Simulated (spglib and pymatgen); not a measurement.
**NaZn₄As₃: a form to analyse**

An unreduced description of a crystal follows.

```
CELL_PARAMETERS angstrom
      4.06360     4.69946     9.35140
     -4.40586    -7.89810    -6.65243
     -0.41455    -3.97766   -11.29981
ATOMIC_POSITIONS crystal
  As 0.85930 0.36182 0.70678
  As 0.85930 0.91114 0.48144
  As 0.85930 0.46046 0.25610
  Na 0.85930 0.91114 0.98144
  Zn 0.85930 0.72754 0.38964
  Zn 0.85930 0.30972 0.18073
  Zn 0.85930 0.09474 0.57324
  Zn 0.85930 0.51256 0.78215
```

Q: Find the space group, the conventional cell and the occupied Wyckoff positions.

A: Trigonal, point group -3m, Pearson symbol hR8; the primitive cell holds 8 atoms. Sites, in one of the equivalent choices of origin:

Space group R-3m, hexagonal axes (No. 166); a = b = 4.199 Å, c = 32.886 Å, α = β = 90.00°, γ = 120.00°

```tsv
atom	site	symmetry	x	y	z
Na	3b	-3m	0.0000	0.0000	0.5000
Zn	6c	3m	0.0000	0.0000	0.0918
Zn	6c	3m	0.0000	0.0000	0.3007
As	6c	3m	0.0000	0.0000	0.2253
As	3a	-3m	0.0000	0.0000	0.0000
```

Structure: Materials Project mp-1078703, relaxed with DFT. Worked out with spglib and pymatgen to 0.01 Å.
